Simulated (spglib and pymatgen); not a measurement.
**LiHPd: a form to analyse**

A powder of LiHPd is tetragonal.

Simulated powder pattern, Cu Kα, λ = 1.54184 Å (kinematic, ideal powder, no thermal factors, no anomalous dispersion; the 18 strongest lines at most, above 1 %, up to 2θ = 90°):

```tsv
2θ (°)	I/Imax (%)
22.78	98
32.21	75
39.81	100
46.19	34
46.52	16
52.10	38
57.71	26
67.38	10
67.64	20
72.15	14
72.65	3.3
76.66	11
81.22	23
81.70	11
85.83	10
```

Problem. Index the lines and give the lattice centring and cell parameters.

Solution. Centring P, a = 2.779 Å, b = 2.779 Å, c = 3.904 Å, α = 90.00°, β = 90.00°, γ = 90.00°. Lines: 22.78° (001), 32.21° (100), 39.81° (101), 46.19° (110), 46.52° (002), 52.10° (111), 57.71° (102), 67.38° (200), 67.64° (112), 72.15° (201), 72.65° (003), 76.66° (210), 81.22° (211), 81.70° (103), 85.83° (202). The structure behind the pattern has space group P4/mmm (No. 123); the lines alone need not fix it.

Coordinates from mp-1018133 of the Materials Project (computed, not measured). Worked out with spglib and pymatgen to 0.01 Å.
